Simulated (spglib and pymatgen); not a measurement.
Ta$_{7}$(B$_{4}$Ru$_{3}$)$_{2}$ structure problem

A powder of Ta7(B4Ru3)2 is hexagonal.

Simulated powder pattern, Fe Kα, λ = 1.93735 Å (kinematic, ideal powder, no thermal factors, no anomalous dispersion; the 18 strongest lines at most, above 1 %, up to 2θ = 90°):

```json
[
 {"2θ (°)": "23.44", "I/Imax (%)": "4.6"},
 {"2θ (°)": "36.15", "I/Imax (%)": "33"},
 {"2θ (°)": "36.37", "I/Imax (%)": "9.9"},
 {"2θ (°)": "38.95", "I/Imax (%)": "20"},
 {"2θ (°)": "41.19", "I/Imax (%)": "10"},
 {"2θ (°)": "43.72", "I/Imax (%)": "12"},
 {"2θ (°)": "50.02", "I/Imax (%)": "72"},
 {"2θ (°)": "52.21", "I/Imax (%)": "100"},
 {"2θ (°)": "56.10", "I/Imax (%)": "40"},
 {"2θ (°)": "61.47", "I/Imax (%)": "7.3"},
 {"2θ (°)": "61.62", "I/Imax (%)": "7.8"},
 {"2θ (°)": "63.40", "I/Imax (%)": "6.4"},
 {"2θ (°)": "65.00", "I/Imax (%)": "8.9"},
 {"2θ (°)": "76.70", "I/Imax (%)": "13"},
 {"2θ (°)": "77.24", "I/Imax (%)": "13"},
 {"2θ (°)": "81.51", "I/Imax (%)": "4.6"},
 {"2θ (°)": "87.98", "I/Imax (%)": "29"},
 {"2θ (°)": "88.37", "I/Imax (%)": "7.2"}
]
```

Question: Index the lines and give the lattice centring and cell parameters.

Answer: Centring P, a = b = 9.5393 Å, c = 3.1040 Å, α = β = 90.00°, γ = 120.00°. Lines: 23.44° (1 1 -2 0), 36.15° (2 1 -3 0)+(1 2 -3 0), 36.37° (0001), 38.95° (1 0 -1 1), 41.19° (3 0 -3 0), 43.72° (1 1 -2 1), 50.02° (3 1 -4 0)+(1 3 -4 0), 52.21° (2 1 -3 1)+(1 2 -3 1), 56.10° (3 0 -3 1), 61.47° (3 2 -5 0)+(2 3 -5 0), 61.62° (2 2 -4 1), 63.40° (3 1 -4 1)+(1 3 -4 1), 65.00° (1 4 -5 0)+(4 1 -5 0), 76.70° (2 4 -6 0)+(4 2 -6 0), 77.24° (0002), 81.51° (5 1 -6 0)+(1 5 -6 0), 87.98° (2 4 -6 1)+(4 2 -6 1), 88.37° (2 1 -3 2)+(1 2 -3 2). The structure behind the pattern has space group P6/m (No. 175); the lines alone need not fix it.

Structure: Materials Project mp-1191981, relaxed with DFT. Worked out with spglib and pymatgen to 0.01 Å.
